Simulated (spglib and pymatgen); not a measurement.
Consider the following.

```cif
data_Ca2O12Re2Sr4
_chemical_formula_sum 'Sr4 Ca2 Re2 O12'
_space_group_name_H-M_alt 'P 1'
_space_group_IT_number 1
_cell_length_a 5.83663
_cell_length_b 5.90054
_cell_length_c 10.09943
_cell_angle_alpha 90.000
_cell_angle_beta 125.096
_cell_angle_gamma 90.000
loop_
_space_group_symop_operation_xyz
  'x, y, z'
loop_
_atom_site_label
_atom_site_type_symbol
_atom_site_fract_x
_atom_site_fract_y
_atom_site_fract_z
_atom_site_occupancy
Sr1 Sr 0.24190 0.45982 0.74963 1
Sr2 Sr 0.75810 0.54018 0.25037 1
Sr3 Sr 0.75810 0.95982 0.75037 1
Sr4 Sr 0.24190 0.04018 0.24963 1
Ca1 Ca 0.50000 0.50000 0.50000 1
Ca2 Ca 0.50000 0.00000 0.00000 1
Re1 Re 0.00000 0.50000 0.00000 1
Re2 Re 0.00000 0.00000 0.50000 1
O1 O 0.77410 0.18859 0.54082 1
O2 O 0.22590 0.81141 0.45918 1
O3 O 0.22590 0.68859 0.95918 1
O4 O 0.77410 0.31141 0.04082 1
O5 O 0.13904 0.26904 0.45486 1
O6 O 0.86096 0.73096 0.54514 1
O7 O 0.86096 0.76904 0.04514 1
O8 O 0.13904 0.23096 0.95486 1
O9 O 0.30935 0.02267 0.72717 1
O10 O 0.69065 0.97733 0.27283 1
O11 O 0.69065 0.52267 0.77283 1
O12 O 0.30935 0.47733 0.22717 1
```

Determine the space group and list the independent atoms.

Monoclinic, point group 2/m, Pearson symbol mP20; the primitive cell holds 20 atoms. Sites, in one of the equivalent choices of origin:

Space group P2₁/c (No. 14); a = 5.8366 Å, b = 5.9005 Å, c = 10.0994 Å, α = γ = 90.00°, β = 125.10°

```
atom  site  symmetry       x       y       z
----  ----  --------  ------  ------  ------
Sr      4e         1  0.2419  0.0402  0.2496
Ca      2b        -1  0.5000  0.5000  0.5000
Re      2c        -1  0.0000  0.0000  0.5000
O       4e         1  0.7741  0.3114  0.0408
O       4e         1  0.1390  0.2690  0.4549
O       4e         1  0.3094  0.4773  0.2272
```

Coordinates from mp-1188807 of the Materials Project (computed, not measured). Analysis: spglib and pymatgen, 0.01 Å.
